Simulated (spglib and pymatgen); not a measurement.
Dy(NiB)2: one structure

Space group C2/c (No. 15); a = 8.369 Å, b = 5.242 Å, c = 6.807 Å, α = γ = 90.00°, β = 126.87°

```
atom  site  symmetry       x       y       z
----  ----  --------  ------  ------  ------
Dy      4e         2  0.0000  0.1200  0.2500
Ni      8f         1  0.3750  0.0953  0.3003
B       8f         1  0.1708  0.3266  0.0257
```

Task: List the strongest reflections for Cu Kα radiation (λ = 1.54184 Å).

Result: Simulated powder pattern, Cu Kα, λ = 1.54184 Å (kinematic, ideal powder, no thermal factors, no anomalous dispersion; the 30 strongest lines at most, above 1 %, up to 2θ = 90°):

```csv
2θ (°),I/Imax (%),hkl
21.53,6.8,(110)
21.68,21,(-1 1 1)
26.63,39,(200)
27.11,12,(-2 0 2)
31.68,7.5,(111)
31.99,24,(-1 1 2)
32.89,62,(002)
37.31,43,(-3 1 1)
37.58,65,(-3 1 2)
38.11,100,(021)
40.62,20,(-2 2 1)
44.10,35,(310)
44.81,30,(-3 1 3)
46.62,13,(-1 1 3)
52.94,19,(221)
54.75,14,(202)
55.90,8.6,(311)
56.89,19,(-3 1 4)
58.35,7.1,(-5 1 2)
62.21,17,(023)
63.30,7.0,(-5 1 1)
63.30,16,(-3 3 1)
63.55,7.5,(-1 1 4)
68.69,14,(-3 3 3)
69.94,9.3,(-6 0 4)
72.91,6.8,(510)
77.53,11,(-6 2 3)
81.52,7.6,(042)
82.79,9.4,(223)
87.48,8.9,(-6 2 5)
```

Coordinates from mp-1079900 of the Materials Project (computed, not measured). (spglib and pymatgen; tolerance 0.01 Å.)
